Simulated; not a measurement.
# How many bands does the GW gap of SnGeH2 (chair-type functionalised monolayer) need?

Aim: see how the G0W0 gap of SnGeH2 (chair-type functionalised monolayer) on PBE moves with empty bands and screening cutoff, and what each rung costs.

Calculated with an electronic-structure code; G0W0 on PBE, plane waves, PAW; PAW set soft_1.

This is a report of a sequence of runs, with most program output left out.

## (1) Starting point

The cell holds 4 atoms: 1 Ge, 1 Sn and 2 H. Cell: a = 4.397 Å, b = 4.397 Å, c = 31.300 Å, α = 90.0°, β = 90.0°, γ = 120.0°. Vacuum lies along c.

Structure file:

```cif
data_structure
_symmetry_space_group_name_H-M 'P 1'
_symmetry_Int_Tables_number 1
_cell_length_a 4.3971
_cell_length_b 4.3971
_cell_length_c 31.3000
_cell_angle_alpha 90.000
_cell_angle_beta 90.000
_cell_angle_gamma 120.000
_cell_volume 524.09
loop_
_atom_site_label
_atom_site_type_symbol
_atom_site_fract_x
_atom_site_fract_y
_atom_site_fract_z
_atom_site_occupancy
Ge1 Ge 0.33333 0.66667 0.51531 1
Sn2 Sn 0.66667 0.33333 0.49049 1
H3 H 0.33333 0.66667 0.56497 1
H4 H 0.66667 0.33333 0.43503 1
```

The structure was relaxed with PBE. The runs that relaxed it are not among those shown. The Coulomb interaction is cut off across the vacuum.

## (2) 166 empty bands, screening to 27 eV

Now the one-shot GW correction: screening in the RPA, then the self-energy of the levels asked for. This step takes PAW set soft_1 files.

Contents of input.yaml:

```yaml
crystal:
  lattice:
    - [4.397073052, 0.0, 0.0]
    - [-2.198536526, 3.8079769653, 0.0]
    - [0.0, 0.0, 31.3]
  atoms:
    - { symbol: Ge, position: [0.3333333333, 0.6666666667, 0.5153142298] }
    - { symbol: Sn, position: [0.6666666667, 0.3333333333, 0.4904890664] }
    - { symbol: H, position: [0.3333333333, 0.6666666667, 0.5649653993] }
    - { symbol: H, position: [0.6666666667, 0.3333333333, 0.4350346007] }
  periodic: [true, true, false]
kpoints:
  mp_grid: { grid: [6, 6, 1] }
hamiltonian:
  xc: pbe
  pseudopotentials: { kind: paw, paw: { folder: soft_1 } }
scf:
  occupations: { method: fixed }
gw:
  n_empty_bands: 166
  ecut_chi: 27.0
  qp_bands: [v2, c2]
  qp_kpoints: band_edges
  screening: { model: contour_deformation }
```

Command:

```bash
dft run input.yaml --threads 8 --pin off --max-ram 17510MiB --backend cpu --events-out ev --progress --plain --runs-dir out
```

Run time: 16 s. Hardware: 8 threads of INTEL XEON PLATINUM 8581C at 2.10GHz (Emerald Rapids), shared host; peak memory 3.2 GiB; 1.8 min of CPU time.

Numbers from this step:

| Property | Result |
| --- | --- |
| bands summed | 181 |
| plane waves in the screening matrix | 153 |
| q-points in the mesh | 36 |
| G0W0 gap on the mesh | 1.068 eV |
| k of the valence top | 0, 0, 0 |
| k of the conduction bottom | 0, 0, 0 |
| starting gap on the mesh | 0.6089 eV |
| Z at the valence top | 0.6340 |
| Z at the conduction bottom | 0.6434 |
| least direct G0W0 gap on the computed points | 1.068 eV |

The gap on the mesh goes from 0.61 eV to 1.07 eV, a correction of +0.46 eV. The program marks an edge row as in doubt. Between the two edge states, bare exchange in place of the xc potential would open the gap by 4.39 eV, and correlation takes back 3.93 eV.

## (3) 472 empty bands, screening to 54 eV

Bands and screening cutoff are moved together, since each hides the error of the other.

input.yaml, as its differences from that of step 2:

```diff
@@ -19,4 +19,4 @@
 gw:
-  n_empty_bands: 166
-  ecut_chi: 27.0
+  n_empty_bands: 472
+  ecut_chi: 54.0
   qp_bands: [v2, c2]
```

Run time: 80 s. Hardware: 8 threads; peak memory 10 GiB.

This step gave:

- bands summed: 487
- plane waves in the screening matrix: 499
- q-points in the mesh: 36
- G0W0 gap on the mesh: 1.202 eV
- k of the valence top: 0, 0, 0
- k of the conduction bottom: 0, 0, 0
- starting gap on the mesh: 0.6089 eV
- Z at the valence top: 0.6294
- Z at the conduction bottom: 0.6400
- least direct G0W0 gap on the computed points: 1.202 eV

Against the run with 6×6×1 mesh, 166 empty bands, screening to 27 eV, PAW set soft_1 files, the gap moves by +0.13 eV.

## (4) 1016 empty bands, screening to 90 eV

input.yaml, as its differences from that of step 3:

```diff
@@ -18,5 +18,6 @@
   occupations: { method: fixed }
+  convergence: { dr2_threshold: 1.0e-10 }
 gw:
-  n_empty_bands: 472
-  ecut_chi: 54.0
+  n_empty_bands: 1016
+  ecut_chi: 90.0
   qp_bands: [v2, c2]
```

Elapsed: 7 min, on 8 threads; peak memory 15 GiB; 50 min of CPU time.

This step gave:

| Quantity | Value |
| --- | --- |
| bands summed | 1031 |
| plane waves in the screening matrix | 1015 |
| G0W0 gap on the mesh | 1.189 eV |
| k of the valence top | 0, 0, 0 |
| k of the conduction bottom | 0, 0, 0 |
| starting gap on the mesh | 0.6089 eV |
| least direct G0W0 gap on the computed points | 1.189 eV |

Against the run with 6×6×1 mesh, 472 empty bands, screening to 54 eV, PAW set soft_1 files, the gap moves by −0.013 eV.

## (5) Changing the k mesh: 3×3×1 mesh, 472 empty bands, screening to 54 eV, PAW set soft_1 files

A second mesh at equal bands and cutoff isolates the sampling error. Bands and cutoff differ from the step before, so it is read against an earlier run that matches them.

input.yaml, as its differences from that of step 4:

```diff
@@ -12,3 +12,3 @@
 kpoints:
-  mp_grid: { grid: [6, 6, 1] }
+  mp_grid: { grid: [3, 3, 1] }
 hamiltonian:
@@ -18,6 +18,5 @@
   occupations: { method: fixed }
-  convergence: { dr2_threshold: 1.0e-10 }
 gw:
-  n_empty_bands: 1016
-  ecut_chi: 90.0
+  n_empty_bands: 472
+  ecut_chi: 54.0
   qp_bands: [v2, c2]
```

The job ended after 23 s (8 threads; peak memory 4.6 GiB).

Numbers from this step:

| Quantity | Value |
| --- | --- |
| bands summed | 487 |
| plane waves in the screening matrix | 499 |
| G0W0 gap on the mesh | 1.032 eV |
| k of the valence top | 0, 0, 0 |
| k of the conduction bottom | 0, 0, 0 |
| starting gap on the mesh | 0.5817 eV |
| least direct G0W0 gap on the computed points | 1.032 eV |

Against the run with 6×6×1 mesh, 472 empty bands, screening to 54 eV, PAW set soft_1 files, the gap moves by −0.17 eV, while the start moved by −0.03 eV.

## (6) Side by side

Times are wall times on 8 threads of INTEL XEON PLATINUM 8581C at 2.10GHz (Emerald Rapids), shared host, good to a factor of about two.

```
 mesh           files            frequency  bands summed  cutoff (eV)  start (eV)  G0W0 (eV)   time  host memory (GiB)
6×6×1  PAW set soft_1  contour deformation           181           27       0.609      1.068   16 s                3.2
6×6×1  PAW set soft_1  contour deformation           487           54       0.609      1.202   80 s                 10
6×6×1  PAW set soft_1  contour deformation          1031           90       0.609      1.189  7 min                 15
3×3×1  PAW set soft_1  contour deformation           487           54       0.582      1.032   23 s                4.6
```

The parts of the quasiparticle energy at the two band edges (eV; QP = start + Σx + Σc − Vxc):

```
       run               edge  start      Σx     Σc     Vxc     Z     QP
 181 bands        valence top  -4.97  -14.42   1.29  -13.23  0.63  -4.87
 181 bands  conduction bottom  -4.36  -10.18  -2.64  -13.39  0.64  -3.80
 487 bands        valence top  -4.97  -14.42   0.96  -13.23  0.63  -5.19
 487 bands  conduction bottom  -4.36  -10.18  -2.83  -13.39  0.64  -3.99
1031 bands        valence top  -4.97  -14.42   0.79  -13.23  0.63  -5.36
1031 bands  conduction bottom  -4.36  -10.18  -3.02  -13.39  0.64  -4.17
```

## (7) Summary of results

```
181 bands, 27 eV  : 1.068 eV
487 bands, 54 eV  : 1.202 eV
1031 bands, 90 eV : 1.189 eV
mesh and start    : 6×6×1, PBE
```

**Reading.** From 181 to 1031 bands the gap moves by +0.12 eV while the time grows 26-fold. Σc changes by −0.49 eV at the valence top and −0.37 eV at the conduction bottom, so the levels themselves move more than the gap between them. The gap turns back along the series, so no limit is drawn from it. On the 3×3×1 mesh in place of 6×6×1 the gap differs by −0.17 eV, of which −0.03 eV is already in the start. The mesh in the plane is coarse for a sheet; gap and any exciton binding can still move on denser ones. The many-body steps are scalar-relativistic: spin-orbit coupling is not in them.

[Paths, hosts, dates, memory and timing lines, banners, echoed tables and standing remarks are left out of the program output.]

[Logs are printed without paths, hosts, clocks, repeated set-up lines and the standing remarks that a program may print on its own settings, such as how far it seeks lower states.]

[Runs of the session that timed out or met a known fault of the program may be left out.]

[Cells called generated may have been cut or substituted from an entry of the Crystallography Open Database or the Materials Project.]

[Hosts, paths, dates, database ids (printed as entryN), source tags and the programs' standing remarks are cut or masked in the printed files.]
